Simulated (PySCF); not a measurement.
Gas-phase reaction: 2 BH + 4 F = BH2F + BF3

Method: PySCF energies (xtb for GFN2) plus ideal-gas RRHO corrections (1 bar). † marks an energy on the PBE0/def2-TZVP geometry and frequencies; other levels use their own. 6-31G* has spherical d functions here. Open shells (unrestricted): F (multiplicity 2); the rest are closed-shell singlets. GFN2 has no spin-polarisation term. Spin-orbit splitting is ignored; it lowers the true energy and changes the entropy of F. BH2F: computed as isolated molecules; such fragments, hydroxides, amides, oligomers or adducts are transient or little studied in the gas.

| level | ΔH°(298 K), kJ |
|---|---|
| GFN2-xTB | -2575 |
| HF/6-31G* | -2107 |
| M06-2X/def2-TZVP† | -2685 |
| PBE/def2-SVP | [?] |
| PBE/def2-TZVP† | -2744 |
| PBE0/def2-QZVP† | [?] |
| PBE0/def2-SVP† | -2714 |
| PBE0/def2-TZVP | -2662 |
| LDA/def2-TZVP† | [?] |
| ωB97M-V/def2-TZVP† | -2654 |
| ωB97X-V/def2-TZVP† | [?] |

Problem. Fill in the missing entries.

Solution. 
- PBE/def2-SVP, ΔH°(298 K), kJ: -2820
- PBE0/def2-QZVP†, ΔH°(298 K), kJ: -2664
- LDA/def2-TZVP†, ΔH°(298 K), kJ: -3113
- ωB97X-V/def2-TZVP†, ΔH°(298 K), kJ: -2653
